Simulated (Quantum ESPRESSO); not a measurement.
```
K2NaYBr6
1.0
    0.00000     5.67577     5.67577
    5.67577     0.00000     5.67577
    5.67577     5.67577     0.00000
K Na Y Br
2 1 1 6
Direct
  0.75000   0.75000   0.75000
  0.25000   0.25000   0.25000
  0.50000   0.50000   0.50000
  0.00000   0.00000   0.00000
  0.75447   0.24553   0.24553
  0.24553   0.75447   0.75447
  0.24553   0.75447   0.24553
  0.75447   0.24553   0.75447
  0.24553   0.24553   0.75447
  0.75447   0.75447   0.24553
```
The geometry is a computed Materials Project entry, not a measured one. It is K2NaYBr6 in Fm-3m; whether this form has been observed was not checked. Stability against distortions was not tested. The run has no spin polarisation.

A lattice sum over point charges, one formal value an element (K +1, Na +1, Y +3, Br -1), with no Sternheimer factor, costs far less than a self-consistent run. Taken along the main axis of each site's self-consistent tensor, it gives:

| site | V along that axis, point charges (a.u.) |
|---|---|
| Br (atoms 5, 6, 7, 8, 9, 10) | 0.036 |

**Question.** How do the values of a PBE PAW density (pw.x of a modified build of Quantum ESPRESSO, JTH datasets) with the all-electron reconstruction of Petrilli and co-workers compare?

**Answer.** 
```tsv
site	Vzz, PAW (a.u.)	PAW over point charges
Br	0.890	25
```
  Cores are frozen. Against all-electron runs on small test molecules, this scheme's |Vzz| missed by −5 % on Br.
